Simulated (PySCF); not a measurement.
Si(H)2(vinyl)2 (C4H8Si), SMILES C=C[SiH2]C=C.

Coordinates come from a ωB97X-D3(BJ)/def2-SVP optimisation. The values are those of a single conformer.

Vertical ionisation energy (IE) and electron affinity (EA) in eV. Rows of orbital energies are one-electron estimates. Where ΔSCF, EOM or ADC give a negative EA the extra electron is unbound and the value depends on the basis.

| level | IE | EA |
|---|---|---|
| −ε(HOMO), −ε(LUMO), B3LYP/def2-TZVP (PySCF) | 7.56 | 0.91 |
| −ε(HOMO), −ε(LUMO), PBE/def2-TZVP (PySCF) | 6.69 | 1.69 |
